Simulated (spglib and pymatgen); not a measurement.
**Ce(SiRh)₂ in I4/mmm**

```cif
data_Ce2Rh4Si4
_chemical_formula_sum 'Ce2 Si4 Rh4'
_space_group_name_H-M_alt 'I4/mmm'
_space_group_IT_number 139
_space_group_name_Hall '-I 4 2'
_cell_length_a 4.09818
_cell_length_b 4.09818
_cell_length_c 10.08271
_cell_angle_alpha 90.000
_cell_angle_beta 90.000
_cell_angle_gamma 90.000
loop_
_atom_site_label
_atom_site_type_symbol
_atom_site_symmetry_multiplicity
_atom_site_Wyckoff_symbol
_atom_site_fract_x
_atom_site_fract_y
_atom_site_fract_z
_atom_site_occupancy
Ce1 Ce 2 a 0.00000 0.00000 0.00000 1
Si1 Si 4 e 0.00000 0.00000 0.37562 1
Rh1 Rh 4 d 0.00000 0.50000 0.25000 1
```

Question: How many optical modes are there at Γ, of which symmetry, and which show in IR and Raman spectra?

Answer: Point group 4/mmm, 5 atoms in the primitive cell, 15 modes. Γ = A1g + B1g + 2Eg + 3A2u + 3Eu. Acoustic: A2u + Eu. IR active: 2A2u + 2Eu. Raman active: A1g + B1g + 2Eg. Silent: none. (Labels as in phonopy's character tables, standard setting.)

Structure: Materials Project mp-4090, relaxed with DFT. Analysis: spglib and pymatgen, 0.01 Å.
